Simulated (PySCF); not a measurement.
Gas-phase reaction: CrO3 + F2 → CrO2F2 + O

Computed with PySCF and rigid-rotor harmonic-oscillator thermochemistry at 1 bar. S°(298 K) at PBE0/def2-TZVP differs from the NASA 1993 table for CrO3 (+11 J/mol/K); whether the harmonic model or the table's entry is off was not settled. † marks an energy on the PBE0/def2-TZVP geometry and frequencies. CCSD(T) freezes the core. Open shells (unrestricted): O (multiplicity 3, electronic degeneracy 9); the rest are closed-shell singlets. Spin-orbit splitting is ignored; it lowers the true energy and changes the entropy of O. CCSD(T) isn't extrapolated to the basis-set limit; its ΔH°(298 K) is -307.5 kJ in def2-SVP and -311.1 kJ in def2-TZVPP. The harmonic model lacks anharmonicity and excited electronic states, which grow with temperature; levels with a mode under 35 cm⁻¹ are left out. Strong static correlation: CrO3. Warning, large T1 diagnostic: CrO2F2, CrO3 (CCSD(T)/def2-SVP†).

ΔH° and ΔS° at 298 K: CCSD(T)/def2-SVP† -308 kJ, -15 J/K; HF/def2-TZVP† -567 kJ, -15 J/K; r2SCAN/def2-TZVP† -324 kJ, -15 J/K; LDA/def2-TZVP† -222 kJ, -15 J/K; ωB97M-V/def2-TZVP† -312 kJ, -15 J/K.

Question: With the heat capacities included, give log10 K (1 bar) at 500, 800, 1200, 1400, 1600 K from CCSD(T)/def2-SVP†, HF/def2-TZVP†, r2SCAN/def2-TZVP†, LDA/def2-TZVP†, ωB97M-V/def2-TZVP†.

Answer: 
```
T (K)  CCSD(T)/def2-SVP†  HF/def2-TZVP†  r2SCAN/def2-TZVP†  LDA/def2-TZVP†  ωB97M-V/def2-TZVP†
-----  -----------------  -------------  -----------------  --------------  ------------------
500                 31.4           58.6               33.2            22.5                31.9
800                 19.5           36.5               20.6            13.9                19.8
1200                12.9           24.2               13.7             9.2                13.1
1400                11.1           20.8               11.7             7.9                11.2
1600                 9.7           18.2               10.2             6.9                 9.8
```
